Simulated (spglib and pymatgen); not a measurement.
Space group Fm-3m (No. 225); a = b = c = 8.467 Å, α = β = γ = 90.00°

| atom | site | symmetry | x | y | z |
|---|---|---|---|---|---|
| Ba | 8c | -43m | 0.2500 | 0.2500 | 0.2500 |
| Ca | 4a | m-3m | 0.0000 | 0.0000 | 0.0000 |
| Ir | 4b | m-3m | 0.5000 | 0.5000 | 0.5000 |
| O | 24e | 4m.m | 0.0000 | 0.0000 | 0.2692 |

Problem. Decompose the zone-centre vibrations into irreducible representations and say which are IR or Raman active.

Solution. Point group m-3m, 10 atoms in the primitive cell, 30 modes. Γ = A1g + Eg + T1g + 2T2g + 5T1u + T2u. Acoustic: T1u. IR active: 4T1u. Raman active: A1g + Eg + 2T2g. Silent: T1g + T2u. (Labels as in phonopy's character tables, standard setting.)

Problem. State what symmetry allows for the dielectric, piezoelectric and elastic tensors.

Solution. 
| Quantity | Result |
|---|---|
| Point group | m-3m |
| Centre of inversion | yes |
| Chiral (Sohncke) group | no |
| Spontaneous polarisation | forbidden |
| Dielectric tensor | 1 independent; non-zero ε11, ε22, ε33 |
| Piezoelectric tensor | all zero |
| Elastic tensor | 3 independent; non-zero C11, C12, C13, C22, C23, C33, C44, C55, C66 |

(Cartesian frame: a along x, b in the xy plane; Voigt indices.)

Coordinates from mp-20841 of the Materials Project (computed, not measured). Analysis: spglib and pymatgen, 0.01 Å.
